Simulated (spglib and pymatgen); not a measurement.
## Nb3TeI7: one structure

Space group P3m1 (No. 156); a = 7.735 Å, b = 7.735 Å, c = 7.153 Å, α = 90.00°, β = 90.00°, γ = 120.00°

```json
[
 {"atom": "Nb", "site": "3d", "symmetry": ".m.", "x": "0.2635", "y": "0.1318", "z": "0.4993"},
 {"atom": "Te", "site": "1a", "symmetry": "3m.", "x": "0.0000", "y": "0.0000", "z": "0.2100"},
 {"atom": "I", "site": "3d", "symmetry": ".m.", "x": "0.1683", "y": "0.3367", "z": "0.7568"},
 {"atom": "I", "site": "3d", "symmetry": ".m.", "x": "0.0006", "y": "0.5003", "z": "0.2814"},
 {"atom": "I", "site": "1c", "symmetry": "3m.", "x": "0.6667", "y": "0.3333", "z": "0.7073"}
]
```

Question: Which reflections appear in the electron diffraction pattern down [211]?

Answer: one of each Friedel pair, out to 0.78 1/Å (kinematic intensities, thin crystal, no double diffraction; above 0.5 % of the strongest):

| hkl | g (1/Å) | d (Å) | I (%) |
|---|---|---|---|
| 1 -1 -1 | 0.205 | 4.890 | 2.7 |
| 0 1 -1 | 0.205 | 4.890 | 2.7 |
| 1 -2 0 | 0.259 | 3.868 | 0.8 |
| 1 0 -2 | 0.317 | 3.155 | 3.9 |
| 2 -2 -2 | 0.409 | 2.445 | 78 |
| 0 2 -2 | 0.409 | 2.445 | 78 |
| 2 -3 -1 | 0.419 | 2.387 | 5.8 |
| 1 -3 1 | 0.419 | 2.387 | 5.8 |
| 2 -4 0 | 0.517 | 1.934 | 100 |
| 3 -3 -3 | 0.614 | 1.630 | 2.8 |
| 0 3 -3 | 0.614 | 1.630 | 2.8 |
| 3 -5 -1 | 0.666 | 1.503 | 1.4 |
| 2 -5 1 | 0.666 | 1.503 | 1.4 |
| 3 -2 -4 | 0.685 | 1.461 | 3.3 |
| 1 2 -4 | 0.685 | 1.461 | 3.3 |
| 3 -6 0 | 0.776 | 1.289 | 1.0 |

The structure is the DFT-relaxed one (GGA, GGA+U or r2SCAN) of Materials Project entry mp-567713. Worked out with spglib and pymatgen to 0.01 Å.
